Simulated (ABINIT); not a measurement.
A self-consistent single point of KCl (I4mm, 2 atoms in the cell) with ABINIT.

Computed with PBE, norm-conserving pseudopotentials (PseudoDojo nc-sr-05 PBE standard) (plane waves; ABINIT 10.0.3).

```yaml
crystal:
  lattice:
    - [0.00000, 3.13557, 3.13557]
    - [3.13557, 0.00000, 3.13557]
    - [3.13557, 3.13557, 0.00000]
  atoms:
    - { symbol: K, position: [0.00797, 0.00797, 0.99203] }
    - { symbol: Cl, position: [0.50000, 0.50000, 0.50000] }
```

Reference input (self-consistent single point, DFT, PBE, plane waves, norm-conserving pseudopotentials (PseudoDojo nc-sr-05 PBE standard)): pseudos = [K.upf, Cl.upf]; ecut = 37 Ha; ixc = 11; occopt = 3; tsmear = 0.02 eV; ngkpt = 3 3 3; nshiftk = 1; shiftk = 0 0 0; potentials = PseudoDojo nc-sr-05 PBE standard; nband = 13; kptopt = 1; nstep = 80. This run's input differs from it in these lines:

```diff
@@ -23,3 +23,4 @@
 nshiftk 1
-shiftk 0 0 0
+shiftk 0.5 0.5 0.5
+chksymbreak 0
 nstep 80
```

The program printed (abridged):

```
--- !BeginCycle
solver: {iscf: 7, nstep: 80, nline: 4, wfoptalg: 0, }
tolerances: {toldfe: 1.00E-09, }
...

     iter   Etot(hartree)      deltaE(h)  residm     vres2
 ETOT  1  -46.571839737670    -4.657E+01 4.071E-02 1.916E+02
 ETOT  2  -46.596450086897    -2.461E-02 5.528E-03 1.655E+01
 ETOT  3  -46.598194828925    -1.745E-03 2.359E-03 1.322E+00
 ETOT  4  -46.598236872293    -4.204E-05 3.446E-03 7.515E-02
 ETOT  5  -46.598237988975    -1.117E-06 1.187E-03 9.946E-04
 ETOT  6  -46.598238004958    -1.598E-08 1.768E-03 8.381E-06
 ETOT  7  -46.598238005367    -4.094E-10 4.932E-04 6.593E-07
 ETOT  8  -46.598238005445    -7.837E-11 6.707E-04 1.531E-08
 At SCF step    8, etot is converged :
  for the second time, diff in etot=  7.837E-11 < toldfe=  1.000E-09

 Cartesian components of stress tensor (hartree/bohr^3)
  sigma(1 1)= -3.20713271E-05  sigma(3 2)=  0.00000000E+00
  sigma(2 2)= -3.20713271E-05  sigma(3 1)=  0.00000000E+00
  sigma(3 3)= -3.43936428E-05  sigma(2 1)=  0.00000000E+00

 ----iterations are completed or convergence reached----

 reduced coordinates (array xred) for    2 atoms
       0.007972999961      0.007972999961      0.992026995674
       0.499999997818      0.499999997818      0.499999997818
 cartesian forces (eV/Angstrom) at end:
    1     -0.00000000000000    -0.00000000000000    -0.06991159221746
    2      0.00000000000000     0.00000000000000     0.06991159221746
 frms,max,avg= 4.0363477E-02 6.9911592E-02   0.000E+00  0.000E+00 -4.304E-06 e/A
   [... lines left out ...]
 Fermi (or HOMO) energy (eV) =   1.85976   Average Vxc (eV)=  -7.68170
   [... lines left out ...]
total_energy        : -4.65982380054453E+01
total_energy_eV     : -1.26800254156581E+03
band_energy         : -5.43348602434759E+00
...

-Cartesian components of stress tensor (GPa)         [Pressure=  9.6635E-01 GPa]
- sigma(1 1)= -9.43570861E-01  sigma(3 2)=  0.00000000E+00
- sigma(2 2)= -9.43570861E-01  sigma(3 1)=  0.00000000E+00
- sigma(3 3)= -1.01189574E+00  sigma(2 1)=  0.00000000E+00

 Calculation completed.
```

The run converged in 8 iterations. Against the reference run the free energy falls by 1.7 meV/atom, the pressure moves little (0.99 to 0.97 GPa), the largest force stays at 0.070 eV/Å and the gap on the mesh goes from 5.224 to 5.954 eV.

The starting cell has typed, rounded lattice constants, without a prior relaxation at this level. Its lattice was rescaled by up to half a per cent. One atom was moved a little off its site on purpose. Another mesh or the band path of this cell gives a smaller gap, so this value is not converged in the mesh.
